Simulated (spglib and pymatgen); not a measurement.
# SnICl structure problem

This cell was written in a non-standard basis with a shifted origin.

```xyz
12
Lattice="1.1968 -6.6250 -12.6542 -2.9012 0.9509 -10.9030 7.9774 -5.6892 -0.8352" Properties=species:S:1:pos:R:3 pbc="T T T"
Cl     2.3527    -5.4971   -15.7028
Cl     0.4744    -1.6552    -5.0455
Cl    -0.0830    -2.8310   -10.8787
Cl     2.9101    -4.3213    -9.8695
I      4.6439    -6.4778   -12.7703
I      5.1586    -9.6355   -19.0616
I      6.8428    -9.8310   -15.1761
I      6.1606    -6.3637    -8.8132
Sn     1.1259    -4.6192   -12.3151
Sn     0.6504    -5.9465   -18.1834
Sn     1.7013    -2.5331    -8.4331
Sn     3.3735    -7.8308   -15.2191
```

Question: Determine the space group and list the independent atoms.

Answer: Orthorhombic, point group mmm, Pearson symbol oP12; the primitive cell holds 12 atoms. Sites, in one of the equivalent choices of origin:

Space group Pnma (No. 62); a = 8.790 Å, b = 4.410 Å, c = 10.428 Å, α = β = γ = 90.00°

| atom | site | symmetry | x | y | z |
|---|---|---|---|---|---|
| Sn | 4c | .m. | 0.1310 | 0.7500 | 0.3516 |
| I | 4c | .m. | 0.0102 | 0.2500 | 0.1734 |
| Cl | 4c | .m. | 0.1410 | 0.2500 | 0.5523 |

Coordinates from mp-571146 of the Materials Project (computed, not measured). Analysis: spglib and pymatgen, 0.01 Å.
